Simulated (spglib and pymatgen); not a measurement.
Simulated powder pattern, Fe Kα, λ = 1.93735 Å (kinematic, ideal powder, no thermal factors, no anomalous dispersion; the 14 strongest lines at most, above 1 %, up to 2θ = 90°):

```csv
2θ (°),I/Imax (%)
26.79,100
29.17,12
31.93,17
43.79,38
45.78,17
50.29,19
53.84,32
55.21,12
70.05,9.1
70.35,16
73.30,7.3
74.46,6.2
75.91,6.5
83.30,10
```

**Question.** Which structure gives this pattern?
(A) TlBr, Cmcm (No. 63), a = 4.4195 Å, b = 12.4445 Å, c = 4.9718 Å, α = β = γ = 90.00°
(B) NaCl, Fm-3m (No. 225), a = b = c = 5.5881 Å, α = β = γ = 90.00°
(C) TlCl2, I4₁/a, origin choice 1 (No. 88), a = b = 7.0435 Å, c = 15.3849 Å, α = β = γ = 90.00°
(D) CsCl, Pm-3m (No. 221), a = b = c = 4.1437 Å, α = β = γ = 90.00°

**Answer.** C, TlCl2, I4₁/a, origin choice 1 (No. 88), a = b = 7.0435 Å, c = 15.3849 Å, α = β = γ = 90.00°

Other candidates: CsCl, DFT-relaxed, Materials Project mp-22865; TlBr, DFT-relaxed, Materials Project mp-568949; NaCl, DFT-relaxed, Materials Project mp-22862.

Coordinates from mp-27205 of the Materials Project (computed, not measured). (spglib and pymatgen; tolerance 0.01 Å.)
